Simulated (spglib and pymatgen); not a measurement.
Total pair distribution g(r) of the ideal crystal, all pairs weighted alike, broadened by a Gaussian of σ = 0.08 Å:

```
r (Å) | g(r)
      2.1 |  0.00
      2.2 | # 0.16
      2.3 | ############# 1.68
      2.4 | ############################## 3.97
      2.5 | ################ 2.16
      2.6 | ## 0.30
      2.7 | # 0.09
      2.8 | ##### 0.70
      2.9 | ########## 1.28
      3.0 | ####### 0.95
      3.1 | ################## 2.41
      3.2 | ########################### 3.54
      3.3 | ############# 1.76
      3.4 | ## 0.25
      3.5 |  0.01
      3.6 |  0.04
      3.7 | ### 0.37
      3.8 | ####### 0.97
      3.9 | ###### 0.79
      4.0 | ######## 1.01
      4.1 | ############# 1.71
      4.2 | ########### 1.40
      4.3 | ######### 1.13
      4.4 | ## 0.31
      4.5 |  0.04
      4.6 | ### 0.42
      4.7 | ############### 1.92
      4.8 | ############### 1.93
      4.9 | #### 0.50
      5.0 | ## 0.27
      5.1 | ##### 0.69
      5.2 | ############ 1.56
      5.3 | ####### 0.88
      5.4 | # 0.18
      5.5 | #### 0.49
      5.6 | ###### 0.78
      5.7 | ########### 1.51
      5.8 | ##################### 2.83
      5.9 | ################ 2.11
      6.0 | ###### 0.74
```

Which structure gives this pair distribution?
(A) SmZnSi, P-6m2 (No. 187), a = b = 4.1241 Å, c = 4.1859 Å, α = β = 90.00°, γ = 120.00°
(B) SmSnIr, P-62m (No. 189), a = b = 7.4001 Å, c = 4.1424 Å, α = β = 90.00°, γ = 120.00°
(C) SmIn2Ir, Cmcm (No. 63), a = 4.3409 Å, b = 10.3129 Å, c = 8.0203 Å, α = β = γ = 90.00°
(D) Sm(SiIr)2, I4/mmm (No. 139), a = b = 4.0902 Å, c = 10.0402 Å, α = β = γ = 90.00°

D, Sm(SiIr)2, I4/mmm (No. 139), a = b = 4.0902 Å, c = 10.0402 Å, α = β = γ = 90.00°

Other candidates: SmIn2Ir, DFT-relaxed, Materials Project mp-21853; SmZnSi, DFT-relaxed, Materials Project mp-1218957; SmSnIr, DFT-relaxed, Materials Project mp-1206857.

Coordinates from mp-12097 of the Materials Project (computed, not measured). Worked out with spglib and pymatgen to 0.01 Å.
